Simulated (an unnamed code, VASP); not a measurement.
# EuTiO3: VASP beside the unnamed code, part 2 of 3

Wanted: the spread between two codes on one cell, functional and k mesh. The cell is taken from a series of VASP runs on this material, whose earlier steps may have relaxed, scaled or displaced it; both programs get it as it stands.

VASP 6.6.1 and the unnamed code.

So far: Starting point; the unnamed code: zone-centre phonons, LDA, DFT+U.

### 3. VASP: zone-centre phonons, LDA, DFT+U

Level of this step: LDA, DFT+U (Eu f 6 eV, Ti d 4 eV), spin-polarised from a ferromagnetic start; plane waves and PAW (Eu, Ti_sv, O) (VASP).

The same cell, functional (in two slightly different forms), mesh and smearing now go to VASP, with its own data sets and cutoff.

Lines of VASP's logs that name or quote its potential files are left out.

INCAR

```
SYSTEM = EuTiO3
PREC = Accurate
ENCUT = 520
EDIFF = 1E-08
NELM = 150
ISMEAR = 0
SIGMA = 0.03
LREAL = .FALSE.
ALGO = Normal
GGA = CA
NBANDS = 32
ISPIN = 2
MAGMOM = 7 1 0 0 0
LDAU = .TRUE.
LDAUTYPE = 2
LDAUL = 3 2 -1
LDAUU = 6 4 0
LDAUJ = 0 0 0
LDAUPRINT = 1
LASPH = .TRUE.
LMAXMIX = 6
AMIX = 0.2
BMIX = 1E-04
AMIX_MAG = 0.8
BMIX_MAG = 1E-04
LORBIT = 11
LWAVE = .FALSE.
LCHARG = .FALSE.
KPAR = 4
IBRION = 6
NFREE = 2
POTIM = 0.015
NSW = 1
ISIF = 2
```

POSCAR

```
EuTiO3
1.0
    3.9050000000      0.0000000000      0.0000000000
    0.0000000000      3.9050000000      0.0000000000
    0.0000000000      0.0000000000      3.9050000000
Eu Ti O
1 1 3
Direct
    0.0000000000      0.0000000000      0.0000000000
    0.5000000000      0.5000000000      0.5000000000
    0.5000000000      0.0000000000      0.5000000000
    0.0000000000      0.5000000000      0.5000000000
    0.5000000000      0.5000000000      0.0000000000
```

KPOINTS

```
Automatic mesh
0
Gamma
6 6 6
0 0 0
```

PAW data sets: Eu, Ti_sv and O (PBE family, release 64).

Started as:

```sh
mpirun -np 4 vasp_std
```

Numbers of over 12 decimals in the logs are rounded to 6 here.

Log:

```text
[banner, memory and clock lines left out]
running    4 mpi-ranks, on    1 nodes
 distrk:  each k-point on    1 cores,    4 groups
 distr:  one band on    1 cores,    1 groups

 POSCAR found type information on POSCAR EuTiO
 POSCAR found :  3 types and       5 ions
|                                                                             |
|               ----> ADVICE to this user running VASP <----                  |
|                                                                             |
|     You enforced a specific xc type in the INCAR file but a different       |
|     [... a line on the potential file left out ...]
|     I HOPE YOU KNOW WHAT YOU ARE DOING!                                     |
|                                                                             |

 LDA part: xc-table for (Slater(with rela. corr.)+CA(PZ))
 , standard interpolation
 POSCAR, INCAR and KPOINTS ok, starting setup
 FFT: planning ... GRIDC
 FFT: planning ... GRID_SOFT
 FFT: planning ... GRID
 WAVECAR not read
 entering main loop
       N       E                     dE             d eps       ncg     rms          rms(c)
DAV:   1     0.465498676011E+03    0.46550E+03   -0.20940E+04  3760   0.595E+03
DAV:   2     0.243766511799E+02   -0.44112E+03   -0.38334E+03  3680   0.803E+02
DAV:   3    -0.469423450188E+02   -0.71319E+02   -0.70516E+02  4296   0.221E+02
DAV:   4    -0.533599948929E+02   -0.64176E+01   -0.64045E+01  4920   0.498E+01
DAV:   5    -0.539410172256E+02   -0.58102E+00   -0.58056E+00  4424   0.147E+01    0.380E+01
DAV:   6    -0.513611575695E+02    0.25799E+01   -0.15885E+01  4328   0.424E+01    0.202E+01
DAV:   7    -0.500446840129E+02    0.13165E+01   -0.14542E+01  4352   0.331E+01    0.149E+01
DAV:   8    -0.500985849648E+02   -0.53901E-01   -0.24887E+00  4152   0.208E+01    0.121E+01
DAV:   9    -0.500612408958E+02    0.37344E-01   -0.45548E-01  4312   0.102E+01    0.876E+00
DAV:  10    -0.500566521942E+02    0.45887E-02   -0.10026E-01  4216   0.370E+00    0.404E+00
DAV:  11    -0.500537331957E+02    0.29190E-02   -0.48159E-02  4464   0.353E+00    0.153E+00
DAV:  12    -0.500546518801E+02   -0.91868E-03   -0.24203E-02  4168   0.120E+00    0.501E-01
DAV:  13    -0.500550766310E+02   -0.42475E-03   -0.52524E-03  4456   0.136E+00    0.581E-01
DAV:  14    -0.500551801674E+02   -0.10354E-03   -0.90053E-04  4192   0.304E-01    0.524E-01
DAV:  15    -0.500551585785E+02    0.21589E-04   -0.16581E-03  4280   0.705E-01    0.237E-01
DAV:  16    -0.500551644625E+02   -0.58839E-05   -0.25611E-04  4264   0.242E-01    0.238E-01
DAV:  17    -0.500551299095E+02    0.34553E-04   -0.21812E-04  4344   0.253E-01    0.614E-02
DAV:  18    -0.500551327655E+02   -0.28560E-05   -0.48597E-05  4416   0.422E-02    0.369E-02
DAV:  19    -0.500551344747E+02   -0.17092E-05   -0.91096E-06  4608   0.416E-02    0.160E-02
DAV:  20    -0.500551359276E+02   -0.14529E-05   -0.40022E-06  3688   0.151E-02    0.105E-02
DAV:  21    -0.500551370330E+02   -0.11054E-05   -0.25513E-06  4320   0.141E-02    0.845E-03
DAV:  22    -0.500551371767E+02   -0.14362E-06   -0.79106E-07  4176   0.861E-03    0.478E-03
DAV:  23    -0.500551372012E+02   -0.24544E-07   -0.19527E-07  4048   0.533E-03    0.541E-03
DAV:  24    -0.500551372037E+02   -0.25129E-08   -0.64541E-08  3160   0.204E-03
   1 F= -.50055137E+02 E0= -.50055137E+02  d E =-.828835E-16  mag=     7.0000
[... from here on, the cycles between the ionic steps are left out ...]
   2 F= -.50054855E+02 E0= -.50054855E+02  d E =-.844795E-16  mag=     7.0000
   3 F= -.50054855E+02 E0= -.50054855E+02  d E =-.843503E-16  mag=     7.0000
   4 F= -.50054100E+02 E0= -.50054100E+02  d E =-.593588E-16  mag=     7.0000
   5 F= -.50054100E+02 E0= -.50054100E+02  d E =-.596154E-16  mag=     7.0000
   6 F= -.50054736E+02 E0= -.50054736E+02  d E =-.822710E-16  mag=     7.0000
   7 F= -.50054736E+02 E0= -.50054736E+02  d E =-.824671E-16  mag=     7.0000
   8 F= -.50053284E+02 E0= -.50053284E+02  d E =-.640256E-16  mag=     7.0000
 Finite differences progress:
  Degree of freedom:   4/  4
  Displacement:        1/  2
  Total:               7/  8
 bond charge predicted
       N       E                     dE             d eps       ncg     rms          rms(c)
DAV:   1    -0.500464674493E+02    0.68169E-02   -0.40156E+00  5160   0.931E+00    0.273E-01
DAV:   2    -0.500546259333E+02   -0.81585E-02   -0.93819E-02  8704   0.335E+00    0.197E-01
DAV:   3    -0.500536491865E+02    0.97675E-03   -0.28331E-03  6344   0.330E-01    0.121E-01
DAV:   4    -0.500532891174E+02    0.36007E-03   -0.16557E-03  7320   0.283E-01    0.497E-02
DAV:   5    -0.500532860599E+02    0.30575E-05   -0.29883E-04  6864   0.143E-01    0.325E-02
DAV:   6    -0.500532868292E+02   -0.76930E-06   -0.47046E-05  8704   0.594E-02    0.191E-02
DAV:   7    -0.500532845665E+02    0.22627E-05   -0.95454E-06  8296   0.255E-02    0.114E-02
DAV:   8    -0.500532846092E+02   -0.42687E-07   -0.32862E-06  7560   0.116E-02    0.641E-03
DAV:   9    -0.500532843620E+02    0.24712E-06   -0.11471E-06  7936   0.893E-03    0.354E-03
DAV:  10    -0.500532843737E+02   -0.11652E-07   -0.31886E-07  7704   0.453E-03    0.148E-03
DAV:  11    -0.500532843766E+02   -0.28613E-08   -0.85661E-08  7848   0.195E-03
   9 F= -.50053284E+02 E0= -.50053284E+02  d E =-.640357E-16  mag=     7.0000
 Finite differences progress:
  Degree of freedom:   4/  4
  Displacement:        2/  2
  Total:               8/  8
```

From OUTCAR (step 3):

```text
ion  position               nearest neighbor table
   1  0.000  0.000  0.000-   3 2.76   4 2.76   5 2.76   3 2.76   4 2.76   4 2.76   5 2.76   4 2.76
                             3 2.76   5 2.76   3 2.76   5 2.76
   2  0.500  0.500  0.500-   3 1.95   4 1.95   5 1.95   5 1.95   3 1.95   4 1.95
   3  0.500  0.000  0.500-   2 1.95   2 1.95   1 2.76   1 2.76   1 2.76   1 2.76
   4  0.000  0.500  0.500-   2 1.95   2 1.95   1 2.76   1 2.76   1 2.76   1 2.76
   5  0.500  0.500  0.000-   2 1.95   2 1.95   1 2.76   1 2.76   1 2.76   1 2.76

  LATTYP: Found a simple cubic cell.
 ALAT       =     3.9050000000

 Subroutine GETGRP returns: Found 48 space group operations
 (whereof 48 operations were pure point group operations)

The static configuration has the point symmetry O_h .

 Found     20 irreducible k-points:

   k-points           NKPTS =     20   k-points in BZ     NKDIM =     20   number of bands    NBANDS=     32

   dimension x,y,z NGX =    30 NGY =   30 NGZ =   30
   dimension x,y,z NGXF=    60 NGYF=   60 NGZF=   60

   ENCUT  =  520.0 eV  38.22 Ry    6.18 a.u.   7.26  7.26  7.26*2*pi/ulx,y,z

   NELECT =      47.0000    total number of electrons

 k-points in reciprocal lattice and weights: Automatic mesh
   0.00000000  0.00000000  0.00000000       0.005
   0.16666667  0.00000000  0.00000000       0.028
   0.33333333  0.00000000  0.00000000       0.028
   0.50000000  0.00000000  0.00000000       0.014
   0.16666667  0.16666667  0.00000000       0.056
   0.33333333  0.16666667  0.00000000       0.111
   0.50000000  0.16666667  0.00000000       0.056
   0.33333333  0.33333333  0.00000000       0.056
   0.50000000  0.33333333  0.00000000       0.056
[...]
0.50000000  0.50000000  0.33333333       0.028
   0.50000000  0.50000000  0.50000000       0.005

atom =   1  type =  1  l = 3

 onsite density matrix

spin component  1

  0.9798 -0.0000 -0.0028  0.0000 -0.0000  0.0000 -0.0000
 -0.0000  0.9414  0.0000  0.0000  0.0000  0.0000  0.0000
 -0.0028  0.0000  0.9812 -0.0000  0.0000 -0.0000 -0.0000
  0.0000  0.0000 -0.0000  0.9776 -0.0000  0.0000 -0.0000
 -0.0000  0.0000  0.0000 -0.0000  0.9812  0.0000  0.0028
  0.0000  0.0000 -0.0000  0.0000  0.0000  0.9833  0.0000
 -0.0000  0.0000 -0.0000 -0.0000  0.0028  0.0000  0.9798

spin component  2

  0.0023  0.0000 -0.0014 -0.0000  0.0000 -0.0000  0.0000
  0.0000  0.0014  0.0000  0.0000 -0.0000 -0.0000  0.0000
 -0.0014  0.0000  0.0030  0.0000 -0.0000  0.0000  0.0000
 -0.0000  0.0000  0.0000  0.0012 -0.0000  0.0000 -0.0000
  0.0000 -0.0000 -0.0000 -0.0000  0.0030 -0.0000  0.0014
 -0.0000 -0.0000  0.0000  0.0000 -0.0000  0.0041 -0.0000
  0.0000  0.0000  0.0000 -0.0000  0.0014 -0.0000  0.0023

 occupancies and eigenvectors

  o =  0.0012  v =  0.0000  0.0000  0.0000  0.0000  0.0000  0.0000  0.0000 -0.0000 -0.0000 -0.0000 -0.0001 -0.6124  0.0000  0.7905      0.0000  0.0000  0.0000  0.0000  0.0000  0.0000  0.0000  0.0000  0.0000  0.0000  0.0000  0.0000  0.0000  0.0000
  o =  0.0012  v =  0.0000  0.0000  0.0000  0.0000  0.0000  0.0000  0.0000  0.0000  0.0000  0.0000  1.0000 -0.0000 -0.0001  0.0001      0.0000  0.0000  0.0000  0.0000  0.0000  0.0000  0.0000  0.0000  0.0000  0.0000  0.0000  0.0000  0.0000  0.0000
  o =  0.0012  v =  0.0000  0.0000  0.0000  0.0000  0.0000  0.0000  0.0000 -0.7906 -0.0000 -0.6124  0.0000  0.0000 -0.0000 -0.0000      0.0000  0.0000  0.0000  0.0000  0.0000  0.0000  0.0000  0.0000  0.0000  0.0000  0.0000  0.0000  0.0000  0.0000
  o =  0.0014  v =  0.0000  0.0000  0.0000  0.0000  0.0000  0.0000  0.0000  0.0000 -1.0000  0.0000  0.0000 -0.0000 -0.0000  0.0000      0.0000  0.0000  0.0000  0.0000  0.0000  0.0000  0.0000  0.0000  0.0000  0.0000  0.0000  0.0000  0.0000  0.0000
  o =  0.0041  v =  0.0000  0.0000  0.0000  0.0000  0.0000  0.0000  0.0000  0.0000  0.0000 -0.0000 -0.0000 -0.7905 -0.0001 -0.6124      0.0000  0.0000  0.0000  0.0000  0.0000  0.0000  0.0000  0.0000  0.0000  0.0000  0.0000  0.0000  0.0000  0.0000
  o =  0.0041  v =  0.0000  0.0000  0.0000  0.0000  0.0000  0.0000  0.0000  0.0000  0.0000 -0.0000  0.0001 -0.0001  1.0000 -0.0001      0.0000  0.0000  0.0000  0.0000  0.0000  0.0000  0.0000  0.0000  0.0000  0.0000  0.0000  0.0000  0.0000  0.0000
  o =  0.0041  v =  0.0000  0.0000  0.0000  0.0000  0.0000  0.0000  0.0000 -0.6124 -0.0000  0.7906  0.0000 -0.0000  0.0000 -0.0000      0.0000  0.0000  0.0000  0.0000  0.0000  0.0000  0.0000  0.0000  0.0000  0.0000  0.0000  0.0000  0.0000  0.0000
[...]
-----------------------------------------------------------------------------------
    total drift:                                0.000000      0.000113     -0.000000

  FREE ENERGIE OF THE ION-ELECTRON SYSTEM (eV)
  ---------------------------------------------------
  free  energy   TOTEN  =       -50.0532843766 eV

  energy  without entropy=      -50.0532843766  energy(sigma->0) =      -50.05328438

 Eigenvectors and eigenvalues of the dynamical matrix
 ----------------------------------------------------

   1 f  =   17.538615 THz   110.198365 2PiTHz  585.025209 cm-1    72.533849 meV
             X         Y         Z           dx          dy          dz
      0.000000  0.000000  0.000000     0.000000   -0.000000   -0.016643
      1.952500  1.952500  1.952500     0.000000   -0.000000   -0.167940
      1.952500  0.000000  1.952500     0.000000    0.000000   -0.280355
      0.000000  1.952500  1.952500    -0.000000   -0.000000   -0.280355
      1.952500  1.952500  0.000000     0.000000   -0.000000    0.902398

   2 f  =   17.538615 THz   110.198365 2PiTHz  585.025209 cm-1    72.533849 meV
             X         Y         Z           dx          dy          dz
      0.000000  0.000000  0.000000    -0.003281    0.016317    0.000000
      1.952500  1.952500  1.952500    -0.033103    0.164645    0.000000
      1.952500  0.000000  1.952500    -0.055261   -0.884694   -0.000000
      0.000000  1.952500  1.952500     0.177873    0.274855    0.000000
      1.952500  1.952500  0.000000    -0.055261    0.274855    0.000000

   3 f  =   17.538615 THz   110.198365 2PiTHz  585.025209 cm-1    72.533849 meV
             X         Y         Z           dx          dy          dz
      0.000000  0.000000  0.000000    -0.016317   -0.003281    0.000000
      1.952500  1.952500  1.952500    -0.164645   -0.033103   -0.000000
      1.952500  0.000000  1.952500    -0.274855    0.177873   -0.000000
      0.000000  1.952500  1.952500     0.884694   -0.055261    0.000000
      1.952500  1.952500  0.000000    -0.274855   -0.055261    0.000000

   4 f  =    7.539456 THz    47.371801 2PiTHz  251.489192 cm-1    31.180672 meV
             X         Y         Z           dx          dy          dz
      0.000000  0.000000  0.000000    -0.009441   -0.008065   -0.180458
      1.952500  1.952500  1.952500     0.042598    0.036391    0.814252
      1.952500  0.000000  1.952500    -0.019982   -0.003983   -0.381951
      0.000000  1.952500  1.952500    -0.004662   -0.017070   -0.381951
      1.952500  1.952500  0.000000    -0.019982   -0.017070   -0.089120

   5 f  =    7.539456 THz    47.371801 2PiTHz  251.489192 cm-1    31.180672 meV
             X         Y         Z           dx          dy          dz
      0.000000  0.000000  0.000000    -0.095609   -0.153095    0.011844
      1.952500  1.952500  1.952500     0.431402    0.690784   -0.053442
      1.952500  0.000000  1.952500    -0.202363   -0.075607    0.025068
      0.000000  1.952500  1.952500    -0.047217   -0.324034    0.025068
      1.952500  1.952500  0.000000    -0.202363   -0.324034    0.005849

   6 f  =    7.539456 THz    47.371801 2PiTHz  251.489192 cm-1    31.180672 meV
             X         Y         Z           dx          dy          dz
      0.000000  0.000000  0.000000     0.153262   -0.096002   -0.003727
      1.952500  1.952500  1.952500    -0.691537    0.433173    0.016819
      1.952500  0.000000  1.952500     0.324388   -0.047411   -0.007889
      0.000000  1.952500  1.952500     0.075689   -0.203194   -0.007889
      1.952500  1.952500  0.000000     0.324388   -0.203194   -0.001841

   7 f  =    6.426590 THz    40.379458 2PiTHz  214.367980 cm-1    26.578230 meV
             X         Y         Z           dx          dy          dz
      0.000000  0.000000  0.000000     0.000000   -0.000000   -0.000000
      1.952500  1.952500  1.952500    -0.000000   -0.000000    0.000000
      1.952500  0.000000  1.952500     0.560959    0.000000   -0.004391
      0.000000  1.952500  1.952500    -0.000000    0.430471    0.004391
      1.952500  1.952500  0.000000    -0.560959   -0.430471   -0.000000

   8 f  =    6.426590 THz    40.379458 2PiTHz  214.367980 cm-1    26.578230 meV
             X         Y         Z           dx          dy          dz
      0.000000  0.000000  0.000000    -0.000000   -0.000000   -0.000000
      1.952500  1.952500  1.952500    -0.000000    0.000000    0.000000
      1.952500  0.000000  1.952500    -0.314104    0.000000    0.479343
      0.000000  1.952500  1.952500     0.000000    0.414208   -0.479343
      1.952500  1.952500  0.000000     0.314104   -0.414208   -0.000000

   9 f  =    6.426590 THz    40.379458 2PiTHz  214.367980 cm-1    26.578230 meV
             X         Y         Z           dx          dy          dz
      0.000000  0.000000  0.000000    -0.000000   -0.000000   -0.000000
      1.952500  1.952500  1.952500     0.000000    0.000000   -0.000000
      1.952500  0.000000  1.952500    -0.294386    0.000000   -0.519818
      0.000000  1.952500  1.952500     0.000000    0.378320    0.519818
      1.952500  1.952500  0.000000     0.294386   -0.378320   -0.000000

  10 f  =    2.459691 THz    15.454694 2PiTHz   82.046459 cm-1    10.172460 meV
             X         Y         Z           dx          dy          dz
      0.000000  0.000000  0.000000    -0.577603   -0.111502    0.000438
      1.952500  1.952500  1.952500     0.332755    0.064236   -0.000252
      1.952500  0.000000  1.952500     0.452362    0.064158   -0.000343
      0.000000  1.952500  1.952500     0.332352    0.087325   -0.000343
      1.952500  1.952500  0.000000     0.452362    0.087325   -0.000252

  11 f  =    2.459691 THz    15.454694 2PiTHz   82.046459 cm-1    10.172460 meV
             X         Y         Z           dx          dy          dz
      0.000000  0.000000  0.000000    -0.032709    0.171645    0.561717
      1.952500  1.952500  1.952500     0.018844   -0.098884   -0.323603
      1.952500  0.000000  1.952500     0.025617   -0.098765   -0.439921
      0.000000  1.952500  1.952500     0.018821   -0.134428   -0.439921
      1.952500  1.952500  0.000000     0.025617   -0.134428   -0.323211

  12 f  =    2.459691 THz    15.454694 2PiTHz   82.046459 cm-1    10.172460 meV
             X         Y         Z           dx          dy          dz
      0.000000  0.000000  0.000000     0.106598   -0.551510    0.174734
      1.952500  1.952500  1.952500    -0.061411    0.317723   -0.100663
      1.952500  0.000000  1.952500    -0.083484    0.317338   -0.136846
      0.000000  1.952500  1.952500    -0.061336    0.431927   -0.136846
      1.952500  1.952500  0.000000    -0.083484    0.431927   -0.100542

  13 f/i=    0.020801 THz     0.130697 2PiTHz    0.693848 cm-1     0.086026 meV
             X         Y         Z           dx          dy          dz
      0.000000  0.000000  0.000000    -0.569390   -0.538467   -0.082424
      1.952500  1.952500  1.952500    -0.315624   -0.298483   -0.045689
      1.952500  0.000000  1.952500    -0.180740   -0.171684   -0.026164
      0.000000  1.952500  1.952500    -0.181544   -0.170924   -0.026164
      1.952500  1.952500  0.000000    -0.180740   -0.170924   -0.026280

  14 f/i=    0.020801 THz     0.130697 2PiTHz    0.693848 cm-1     0.086026 meV
             X         Y         Z           dx          dy          dz
      0.000000  0.000000  0.000000    -0.047976   -0.069199    0.783489
      1.952500  1.952500  1.952500    -0.026594   -0.038358    0.434303
      1.952500  0.000000  1.952500    -0.015229   -0.022063    0.248700
      0.000000  1.952500  1.952500    -0.015297   -0.021965    0.248700
      1.952500  1.952500  0.000000    -0.015229   -0.021965    0.249807

  15 f/i=    0.020801 THz     0.130697 2PiTHz    0.693848 cm-1     0.086026 meV
             X         Y         Z           dx          dy          dz
      0.000000  0.000000  0.000000     0.542622   -0.571148   -0.017217
      1.952500  1.952500  1.952500     0.300786   -0.316599   -0.009544
      1.952500  0.000000  1.952500     0.172243   -0.182105   -0.005465
      0.000000  1.952500  1.952500     0.173009   -0.181298   -0.005465
      1.952500  1.952500  0.000000     0.172243   -0.181298   -0.005490

 ELASTIC MODULI CONTR FROM IONIC RELAXATION (kBar)
 Direction    XX          YY          ZZ          XY          YZ          ZX
 --------------------------------------------------------------------------------
 XX           0.0000      0.0000      0.0000      0.0000      0.0000      0.0000
 YY           0.0000      0.0000      0.0000      0.0000      0.0000      0.0000
 ZZ           0.0000      0.0000      0.0000      0.0000      0.0000      0.0000
 XY           0.0000      0.0000      0.0000      0.0000      0.0000      0.0000
 YZ           0.0000      0.0000      0.0000      0.0000      0.0000      0.0000
 ZX           0.0000      0.0000      0.0000      0.0000      0.0000      0.0000
 --------------------------------------------------------------------------------

 total charge
# of ion       s       p       d       f       tot
--------------------------------------------------
    1        2.011   5.730   0.239   6.833  14.812
    2        2.243   6.344   1.655   0.000  10.242
    3        1.550   3.479   0.000   0.000   5.029
    4        1.550   3.479   0.000   0.000   5.029
    5        1.550   3.479   0.000   0.000   5.029
--------------------------------------------------
tot          8.904  22.510   1.894   6.833  40.141

 magnetization (x)
# of ion       s       p       d       f       tot
--------------------------------------------------
    1       -0.012  -0.094   0.031   6.800   6.725
    2        0.000   0.001   0.046   0.000   0.047
    3       -0.001  -0.017   0.000   0.000  -0.017
    4       -0.001  -0.017   0.000   0.000  -0.017
    5       -0.001  -0.017   0.000   0.000  -0.017
--------------------------------------------------
tot         -0.013  -0.144   0.077   6.800   6.719
```

The last energy, forces, stress and levels in OUTCAR belong to the last displaced cell, not to the cell of POSCAR. The PAW data sets were made with PBE, a small mismatch for LDA.

### 4. Side by side

Known differences besides the potentials themselves: U acts on the PAW sphere in VASP and on atomic orbitals in the unnamed code, so only states and trends compare; the two LDA forms differ slightly; the cutoff is 420 eV in the unnamed code and 520 eV in VASP; the unnamed code makes its cores anew for this functional, VASP keeps those of its PBE data sets; VASP's log shows a relativistic correction to its local exchange, the unnamed code's none; VASP uses finite displacements, the unnamed code perturbation theory. Total energies have different zeros and are not compared.

The two programs side by side:

```tsv
quantity	unnamed code	VASP	difference
optical mode 1 to 3 (cm⁻¹)	41.9	82.0	-40.2
optical mode 4 to 6 (cm⁻¹)	179.2	214.4	-16.39 %
optical mode 7 to 9 (cm⁻¹)	214.4	251.5	-14.75 %
optical mode 10 to 12 (cm⁻¹)	525.1	585.0	-10.24 %
```

Modes are paired by rising frequency and degeneracy, not by their patterns, so a pair may still set unlike modes beside each other.

(Continued in part 3 of 3.)

[Lines on the potential files, build, host, timing and source positions are cut from VASP's logs without a mark.]

[Logs are printed without paths, hosts, clocks, repeated set-up lines and the standing remarks that a program may print on its own settings, such as how far it seeks lower states.]

[Hosts, paths, dates, database ids (printed as entryN), source tags and the programs' standing remarks are cut or masked in the printed files.]
